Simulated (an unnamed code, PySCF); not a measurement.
Potential energy curve for Be₂, singlet.

Computed with: RKS-LDA (SVWN5)/6-31G* = restricted LDA (SVWN5)/6-31G*, spherical d (PySCF); RKS-B3LYP/6-31G* = restricted B3LYP/6-31G*, spherical d (PySCF 2.14.0); RKS-PBE = restricted PBE/aug-cc-pVTZ in the unnamed code; NEVPT4(SD) = FIC NEVPT4(SD) on CASSCF(4,8)/aug-cc-pVTZ, frozen core in the unnamed code; RMP2 = MP2 on RHF/aug-cc-pVTZ, frozen core run with the unnamed code.

Energies are in kJ/mol, each relative to the lowest point of its own curve near equilibrium.

| R / Å | RKS-LDA (SVWN5)/6-31G* | RKS-B3LYP/6-31G* | RKS-PBE | NEVPT4(SD) | RMP2 |
|---|---|---|---|---|---|
| 1.89 | 62.7 | 68.7 | 62.1 | 60.4 | 75.2 |
| 2.02 | 29.1 | 34.5 | 29.3 | 28.0 | 40.3 |
| 2.15 | 10.8 | 15.0 | 11.1 | 10.8 | 20.1 |
| 2.26 | 3.1 | 6.0 | 3.3 | 3.8 | 10.3 |
| 2.38 | 0.1 | 1.4 | 0.2 | 0.6 | 4.4 |
| 2.40 | 0.0 | 0.9 | 0.0 | 0.4 | 3.8 |
| 2.52 | 1.1 | 0.0 | 0.7 | 0.0 | 1.3 |
| 2.64 | 4.2 | 0.8 | 3.2 | 0.6 | 0.3 |
| 2.67 | 5.1 | 1.2 | 4.1 | 0.8 | 0.1 |
| 2.78 | 9.1 | 2.8 | 7.4 | 1.7 | 0.0 |
| 2.91 | 14.1 | 5.1 | 11.7 | 2.6 | 0.1 |
| 3.09 | 21.0 | 8.1 | 17.4 | 3.4 | 0.4 |
| 3.43 | 32.3 | 12.7 | 26.5 | 4.0 | 1.0 |
| 3.77 | 40.7 | 15.6 | 32.6 | 4.2 | 1.6 |
| 4.15 | 47.0 | 17.6 | 36.6 | 4.4 | 2.2 |
| 4.50 | 50.8 | 18.7 | 38.7 | 4.7 | 2.7 |
| 5.11 | 54.4 | 19.7 | 40.3 | 5.3 | 3.5 |
| 5.55 | 55.7 | 20.0 | 40.8 | 5.5 | 3.9 |
| 6.19 | 56.4 | 20.2 | 41.2 | 5.8 | 4.2 |
| 6.83 | 56.6 | 20.3 | 41.3 | 5.9 | 4.4 |
| 7.43 | 56.7 | 20.3 | 41.4 | 6.0 | 4.5 |

At the longest distance, 7.43 Å, RKS-LDA (SVWN5)/6-31G* lies highest above its minimum (56.7 kJ/mol) and RMP2 lowest (4.5 kJ/mol).
